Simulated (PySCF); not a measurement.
H4Si2, SMILES [SiH2]=[SiH2] (connectivity only; charge and spin as stated), charge +1, multiplicity 2.

Geometry optimised at TPSSh-D3(BJ)/def2-TZVP. The multiplicity is an assumed one; other spin states were not compared.

These are PBE/def2-TZVPD (PySCF) values and carry that method's errors.

Gas-phase values at a fixed geometry.

| Item | Value |
|---|---|
| total energy | -580.73785 hartree |
| point group | D2h |
| α spin, highest occupied and lowest empty level | -11.80 and -8.97 eV |
| β spin, highest occupied and lowest empty level | -13.98 and -10.54 eV |
| dipole moment about the centre of nuclear charge | 0.00 D |
| mean static polarisability | 56.0 bohr³ (8.29 Å³) |
| polarisability, principal values | 39.6, 47.6, 80.7 bohr³ |
| ⟨S²⟩ | 0.754 (pure state 0.75) |
